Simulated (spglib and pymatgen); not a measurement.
Space group Pnma (No. 62); a = 5.9702 Å, b = 3.5084 Å, c = 6.8794 Å, α = β = γ = 90.00°

```csv
atom,site,symmetry,x,y,z
V,4c,.m.,0.0264,0.2500,0.6655
Si,4c,.m.,0.2706,0.2500,0.3696
Ni,4c,.m.,0.1443,0.2500,0.0601
```

Question: Describe the stacking of atomic layers parallel to (100) and the surface mesh of an ideal cut.

Answer: Surface mesh 3.508 Å × 6.879 Å, angle 90.0°, area 24.14 Å². The stacking repeats (up to a lateral shift) every 5.970 Å. Layers (atoms within 0.1 Å grouped), per mesh:

| layer | height (Å) | atoms | gap to next (Å) |
|---|---|---|---|
| 1 | 0.00 | Ni | 0.51 |
| 2 | 0.51 | Si | 0.25 |
| 3 | 0.75 | Si | 0.51 |
| 4 | 1.26 | Ni | 0.70 |
| 5 | 1.97 | V | 0.32 |
| 6 | 2.28 | V | 0.70 |
| 7 | 2.99 | Ni | 0.51 |
| 8 | 3.49 | Si | 0.25 |
| 9 | 3.74 | Si | 0.51 |
| 10 | 4.25 | Ni | 0.70 |
| 11 | 4.95 | V | 0.32 |
| 12 | 5.27 | V | 0.70 |

The structure is the DFT-relaxed one (GGA, GGA+U or r2SCAN) of Materials Project entry mp-1095532. By spglib and pymatgen, symprec 0.01 Å.
